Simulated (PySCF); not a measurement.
Gas-phase reaction: C2H5F + 3 C3H4 (cyclic) → CH2F + 5 C2H3 (vinyl)

Energies from PySCF, thermal terms from the rigid-rotor harmonic-oscillator model, ideal gas at 1 bar. † marks an energy on the PBE0/def2-TZVP geometry and frequencies; other levels use their own. 6-31G* has spherical d functions here. Open shells (unrestricted): CH2F (multiplicity 2), C2H3 (vinyl) (multiplicity 2); the rest are closed-shell singlets. B3LYP is the form with VWN-RPA correlation. CH2F: computed as isolated molecules; such fragments, hydroxides, amides, oligomers or adducts are transient or little studied in the gas.

B3LYP/6-31G* gives ΔH°(298 K) = 847 kJ.

Task: What do PBE0/def2-TZVP, PBE/def2-SVP, BLYP/def2-TZVP† give?

Result: PBE0/def2-TZVP: 871 kJ; PBE/def2-SVP: 924 kJ; BLYP/def2-TZVP†: 755 kJ. For scale, ΔH°(298 K) is 847 kJ at this level, 901 kJ at ωB97M-V/def2-TZVP†, and runs from 755 to 1241 kJ over the 14 levels computed († marks an energy on the PBE0/def2-TZVP geometry).
